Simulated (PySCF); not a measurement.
Gas-phase reaction: Ge₃H₈ + 4 F → 2 GeH₄ + GeF₄

Computed with PySCF and rigid-rotor harmonic-oscillator thermochemistry at 1 bar. † marks an energy on the PBE0/def2-TZVP geometry and frequencies; other levels use their own. MP2 and CCSD(T) freeze the core. 6-31G* has spherical d functions here. Open shells (unrestricted): F (multiplicity 2, electronic degeneracy 6); the rest are closed-shell singlets. Spin-orbit splitting is ignored; it lowers the true energy and changes the entropy of F. Ge: all electrons, no relativistic terms. MP2 isn't extrapolated to the basis-set limit; its ΔH°(298 K) is -1565.0 kJ in def2-SVP and -1639.6 kJ in def2-TZVPP. CCSD(T) isn't extrapolated to the basis-set limit. The harmonic model lacks anharmonicity and excited electronic states, which grow with temperature; levels with a mode under 35 cm⁻¹ are left out. Internal rotation in Ge₃H₈ is treated as a harmonic vibration of one conformer, which makes the entropy rough.

```json
[
 {"level": "CCSD(T)/def2-SVP†", "ΔE electronic, kJ": "-1464", "ΔH°(298 K), kJ": "-1456", "ΔS°(298 K), J/K": "-291", "ΔG°(600 K), kJ": "-1278"},
 {"level": "HF/6-31G*", "ΔE electronic, kJ": "-1039", "ΔH°(298 K), kJ": "-1030", "ΔS°(298 K), J/K": "-292", "ΔG°(600 K), kJ": "-851"},
 {"level": "MP2/def2-SVP†", "ΔE electronic, kJ": "-1573", "ΔH°(298 K), kJ": "-1565", "ΔS°(298 K), J/K": "-291", "ΔG°(600 K), kJ": "-1386"},
 {"level": "PBE/def2-TZVP†", "ΔE electronic, kJ": "-1598", "ΔH°(298 K), kJ": "-1590", "ΔS°(298 K), J/K": "-291", "ΔG°(600 K), kJ": "-1412"},
 {"level": "PBE0/def2-SVP†", "ΔE electronic, kJ": "-1493", "ΔH°(298 K), kJ": "-1485", "ΔS°(298 K), J/K": "-291", "ΔG°(600 K), kJ": "-1307"},
 {"level": "r2SCAN/def2-TZVP†", "ΔE electronic, kJ": "-1558", "ΔH°(298 K), kJ": "-1551", "ΔS°(298 K), J/K": "-291", "ΔG°(600 K), kJ": "-1372"},
 {"level": "LDA/def2-TZVP†", "ΔE electronic, kJ": "-1845", "ΔH°(298 K), kJ": "-1837", "ΔS°(298 K), J/K": "-291", "ΔG°(600 K), kJ": "-1659"},
 {"level": "ωB97M-V/def2-TZVP†", "ΔE electronic, kJ": "-1558", "ΔH°(298 K), kJ": "-1550", "ΔS°(298 K), J/K": "-291", "ΔG°(600 K), kJ": "-1371"},
 {"level": "ωB97X-V/def2-TZVP†", "ΔE electronic, kJ": "-1559", "ΔH°(298 K), kJ": "-1551", "ΔS°(298 K), J/K": "-291", "ΔG°(600 K), kJ": "-1373"}
]
```
ΔH° is lowest at LDA/def2-TZVP† and highest at HF/6-31G*. No reference value is set beside these.
